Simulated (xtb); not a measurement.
C2HF4, charge +1, singlet, geometry from GFN2-xTB (a state made from the parent by changing its charge); GFN0-xTB with ALPB(dmso) run with xtb.

xtb was given this input:
```
$ xtb mol.xyz --gfn 0 --chrg 1 --alpb dmso --json

# file mol.xyz
7

F      1.21847854    -1.25912768     0.18892919
C      0.71699438    -0.14123909    -0.08720669
F      1.52571455     0.72625040    -0.50054188
C     -0.77317531     0.06414834    -0.15981613
F     -1.45496355    -0.71136926     0.66033986
F     -1.13970605     1.32584409    -0.04713228
H     -1.00862588    -0.27183330    -1.23221713
```

What the program printed (banner, timings and long lists left out):

```
   ID    Z sym.   atoms
    1    9 F      1, 3, 5, 6
    2    6 C      2, 4
    3    1 H      7

           -------------------------------------------------
          |                Calculation Setup                |
           -------------------------------------------------

           -------------------------------------------------
          |                 G F N 0 - x T B                 |
           -------------------------------------------------

      * Solvation model:               ALPB
        Solvent                        dmso
        Parameter file                 internal GFN-FF/ALPB
        Dielectric constant                4.6680E+01
        Reference state                gsolv [1 M gas/solution]
        Free energy shift                  6.8283E-03 Eh       4.2848E+00 kcal/mol
        Temperature                        2.9815E+02 K
        Density                            1.1000E+00 kg/L
        Solvent mass                       7.8130E+01 g/mol
        Interaction kernel             P16
        Born radius scaling (c1)           2.0404E+00
        Born radii integrator          GBOBC
        Born offset                        0.0000E+00 a0       0.0000E+00 AA
        H-bond correction              true
        Ion screening                  false
        Surface tension                    1.0000E-05 Eh       1.5569E+01 dyn/cm
        Grid points                               230 per atom

          ...................................................
          :                      SETUP                      :
          :.................................................:
          :  # basis functions                  26          :
          :  # atomic orbitals                  26          :
          :  # shells                           14          :
          :  # electrons                        36          :
          :  electronic temp.          300.0000000     K    :
          :  accuracy                    1.0000000          :
          :  -> integral cutoff          0.2500000E+02      :
          :  -> integral neglect         0.1000000E-07      :
          ...................................................

         :::::::::::::::::::::::::::::::::::::::::::::::::::::
         ::                     SUMMARY                     ::
         :::::::::::::::::::::::::::::::::::::::::::::::::::::
         :: total energy             -18.474748056659 Eh    ::
         :: total w/o Gsasa/hb       -18.476069527393 Eh    ::
         :: gradient norm              0.065610543478 Eh/a0 ::
         :: HOMO-LUMO gap              3.230110677935 eV    ::
         ::.................................................::
         :: H0 energy                -19.894847825726 Eh    ::
         :: repulsion energy           0.122125898110 Eh    ::
         :: electrostat energy         1.343561105769 Eh    ::
         :: -> Gsolv                   0.000000000000 Eh    ::
         ::    -> Gsasa               -0.005506794473 Eh    ::
         ::    -> Gshift               0.006828265207 Eh    ::
         :: dispersion energy         -0.001178381550 Eh    ::
         :: short-range corr.         -0.044408853263 Eh    ::
         :: add. restraining           0.000000000000 Eh    ::
         :: total charge               1.000000000000 e     ::
         :::::::::::::::::::::::::::::::::::::::::::::::::::::

           -------------------------------------------------
          |                Property Printout                |
           -------------------------------------------------

    * Orbital Energies and Occupations

         #    Occupation            Energy/Eh            Energy/eV
      -------------------------------------------------------------
         1        2.0000           -0.8400853             -22.8599
       ...           ...                  ...                  ...
         6        2.0000           -0.5530252             -15.0486
         7        2.0000           -0.5020347             -13.6611
         8        2.0000           -0.4949661             -13.4687
         9        2.0000           -0.4832661             -13.1503
        10        2.0000           -0.4828390             -13.1387
        11        2.0000           -0.4732192             -12.8770
        12        2.0000           -0.4519364             -12.2978
        13        2.0000           -0.4416589             -12.0182
        14        2.0000           -0.4412465             -12.0069
        15        2.0000           -0.4371266             -11.8948
        16        2.0000           -0.4359535             -11.8629
        17        2.0000           -0.4338228             -11.8049
        18        2.0000           -0.4131914             -11.2435 (HOMO)
        19                         -0.2944870              -8.0134 (LUMO)
        20                         -0.1092152              -2.9719
        21                          0.0215407               0.5862
        22                          0.0495615               1.3486
        23                          0.1148713               3.1258
        24                          0.2049111               5.5759
        25                          0.2732598               7.4358
        26                          0.3485281               9.4839
      -------------------------------------------------------------
                  HL-Gap            0.1187044 Eh            3.2301 eV
             Fermi-level            0.0000000 Eh            0.0000 eV

     #   Z          covCN         q      C6AA      α(0)
     1   9 F        0.790    -0.130    10.585     3.748
     2   6 C        2.549     0.703    17.088     6.735
     3   9 F        0.790    -0.130    10.585     3.748
     4   6 C        3.459     0.515    16.623     6.174
     5   9 F        0.787    -0.117    10.460     3.725
     6   9 F        0.787    -0.117    10.460     3.725
     7   1 H        0.912     0.275     0.787     1.388

 Mol. C6AA /au·bohr⁶  :        478.183936
 Mol. C8AA /au·bohr⁸  :       9991.288945
 Mol. α(0) /au        :         29.243239

Wiberg/Mayer (AO) data.
largest (>0.10) Wiberg bond orders for each atom

 ---------------------------------------------------------------------------
     #   Z sym  total        # sym  WBO       # sym  WBO       # sym  WBO
 ---------------------------------------------------------------------------
     1   9 F    1.510 --     2 C    1.324     3 F    0.130
     2   6 C    3.677 --     1 F    1.324     3 F    1.324     4 C    0.957
     3   9 F    1.510 --     2 C    1.324     1 F    0.130
     4   6 C    3.778 --     2 C    0.957     6 F    0.926     5 F    0.926
                             7 H    0.909
     5   9 F    1.033 --     4 C    0.926
     6   9 F    1.033 --     4 C    0.926
     7   1 H    1.037 --     4 C    0.909
 ---------------------------------------------------------------------------

Topologies differ in total number of bonds
Writing topology from bond orders to xtbtopo.mol

 dipole moment from electron density (au)
     X       Y       Z
   1.6636  -0.4855  -0.6567  total (Debye):    4.710

           -------------------------------------------------
          | TOTAL ENERGY              -18.474748056659 Eh   |
          | GRADIENT NORM               0.065610543478 Eh/α |
          | HOMO-LUMO GAP               3.230110677935 eV   |
           -------------------------------------------------

normal termination of xtb
```
